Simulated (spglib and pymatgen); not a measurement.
Simulated powder pattern, Cu Kα1, λ = 1.54056 Å (kinematic, ideal powder, no thermal factors, no anomalous dispersion; the 14 strongest lines at most, above 1 %, up to 2θ = 90°):

```tsv
2θ (°)	I/Imax (%)
21.72	47
24.07	52
27.56	19
29.00	93
30.57	100
32.05	90
33.77	27
34.76	75
37.42	25
37.62	28
44.28	27
46.33	26
50.60	21
64.12	18
```

Question: Pick the candidate that matches the pattern.
(A) PNO, I2₁2₁2₁ (No. 24), a = 4.4476 Å, b = 4.7771 Å, c = 7.0044 Å, α = β = γ = 90.00°
(B) Mg2P2O7, C2/m (No. 12), a = 6.4403 Å, b = 8.2769 Å, c = 4.4980 Å, α = γ = 90.00°, β = 103.53°
(C) Cu3(PO4)2, P-1 (No. 2), a = 4.8429 Å, b = 5.3164 Å, c = 6.1703 Å, α = 72.57°, β = 87.14°, γ = 68.74°
(D) Cd3(CuP5)2, R3m, hexagonal axes (No. 160), a = b = 7.4276 Å, c = 18.1540 Å, α = β = 90.00°, γ = 120.00°

Answer: C, Cu3(PO4)2, P-1 (No. 2), a = 4.8429 Å, b = 5.3164 Å, c = 6.1703 Å, α = 72.57°, β = 87.14°, γ = 68.74°

Other candidates: PNO, DFT-relaxed, Materials Project mp-753671; Mg2P2O7, DFT-relaxed, Materials Project mp-5427; Cd3(CuP5)2, DFT-relaxed, Materials Project mp-1227011.

Structure: Materials Project mp-4093, relaxed with DFT. (spglib and pymatgen; tolerance 0.01 Å.)
